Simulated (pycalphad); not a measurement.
**Phase fractions of Al-2.2Zr (at.%)**

All values are pycalphad results on the COST 507 light-alloy database (1999) (1 atm), not direct measurements. The data set is of 1999 and partly superseded. Amounts are mole fractions of atoms. Kinetics are ignored, which matters at the lower temperatures.

| T (K) | LIQUID | AL3ZR | FCC_A1 |
|---|---|---|---|
| 1500 | 1.000 | - | - |
| 1450 | 0.992 | 0.008 | - |
| 1400 | 0.970 | 0.030 | - |
| 1350 | 0.954 | 0.046 | - |
| 1300 | 0.942 | 0.058 | - |
| 1250 | 0.933 | 0.067 | - |
| 1200 | 0.926 | 0.074 | - |
| 1150 | 0.921 | 0.079 | - |
| 1100 | 0.918 | 0.082 | - |
| 1050 | 0.916 | 0.084 | - |
| 1000 | 0.914 | 0.086 | - |
| 950 | 0.913 | 0.087 | - |
| 900 | - | 0.086 | 0.914 |
| 850 | - | 0.087 | 0.913 |
| 800 | - | 0.087 | 0.913 |
| 750 | - | 0.087 | 0.913 |
| 700 | - | 0.088 | 0.912 |
| 650 | - | 0.088 | 0.912 |
| 600 | - | 0.088 | 0.912 |
| 550 | - | 0.088 | 0.912 |
| 500 | - | 0.088 | 0.912 |

Database names, with the compositions (at.%) that they take in these runs: AL3ZR: Al 75 Zr 25. FCC_A1 is fcc.
